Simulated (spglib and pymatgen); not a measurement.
An unreduced description of a crystal follows.

```cif
data_Hf4In2Pd4
_chemical_formula_sum 'Hf4 In2 Pd4'
_space_group_name_H-M_alt 'P 1'
_space_group_IT_number 1
_cell_length_a 7.50177
_cell_length_b 8.21617
_cell_length_c 11.12573
_cell_angle_alpha 42.398
_cell_angle_beta 132.398
_cell_angle_gamma 155.930
loop_
_space_group_symop_operation_xyz
  'x, y, z'
loop_
_atom_site_label
_atom_site_type_symbol
_atom_site_fract_x
_atom_site_fract_y
_atom_site_fract_z
_atom_site_occupancy
Hf1 Hf 0.55673 0.96042 0.01025 1
Hf2 Hf 0.38887 0.46042 0.51025 1
Hf3 Hf 0.05673 0.12828 0.84239 1
Hf4 Hf 0.88887 0.62828 0.34239 1
In1 In 0.72280 0.29435 0.17632 1
In2 In 0.22280 0.79435 0.67632 1
Pd1 Pd 0.59311 0.92404 0.54663 1
Pd2 Pd 0.35249 0.42404 0.04663 1
Pd3 Pd 0.85249 0.66466 0.80601 1
Pd4 Pd 0.09311 0.16466 0.30601 1
```

**Question.** Find the space group, the conventional cell and the occupied Wyckoff positions.

**Answer.** Tetragonal, point group 4/mmm, Pearson symbol tP10; the primitive cell holds 10 atoms. Sites, in one of the equivalent choices of origin:

Space group P4/mbm (No. 127); a = 7.502 Å, b = 7.502 Å, c = 3.351 Å, α = 90.00°, β = 90.00°, γ = 90.00°

```csv
atom,site,symmetry,x,y,z
Hf,4g,m.2m,0.1661,0.3339,0.0000
In,2b,4/m..,0.5000,0.5000,0.5000
Pd,4h,m.2m,0.3703,0.1297,0.5000
```

The structure is the DFT-relaxed one (GGA, GGA+U or r2SCAN) of Materials Project entry mp-1079822. (spglib and pymatgen; tolerance 0.01 Å.)
